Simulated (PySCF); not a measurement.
Gas-phase reaction: 5 CH₂F₂ ⇌ 2 C₂H₅F + CF₄ + 2 F₂

Method: PySCF energies plus ideal-gas RRHO corrections (1 bar). † marks an energy on the PBE0/def2-TZVP geometry and frequencies. CCSD(T) freezes the core. All species are closed-shell singlets. CCSD(T) isn't extrapolated to the basis-set limit; its ΔH°(298 K) is 743.0 kJ in def2-SVP and 778.7 kJ in def2-TZVPP. The harmonic model lacks anharmonicity and excited electronic states, which grow with temperature; levels with a mode under 35 cm⁻¹ are left out. Internal rotation in C₂H₅F is treated as a harmonic vibration of one conformer, which makes the entropy rough.

| level | ΔE electronic, kJ | ΔH°(298 K), kJ | ΔS°(298 K), J/K | ΔG°(1000 K), kJ |
|---|---|---|---|---|
| CCSD(T)/def2-SVP† | 757 | 743 | -40 | 771 |
| HF/def2-TZVP† | 921 | 907 | -40 | 935 |
| M06-2X/def2-TZVP† | 841 | 827 | -40 | 855 |
| PBE0/def2-QZVP† | 804 | 789 | -40 | 817 |
| PBE0/def2-SVP† | 775 | 761 | -40 | 789 |
ΔH° is lowest at CCSD(T)/def2-SVP† and highest at HF/def2-TZVP†. No reference value is set beside these.
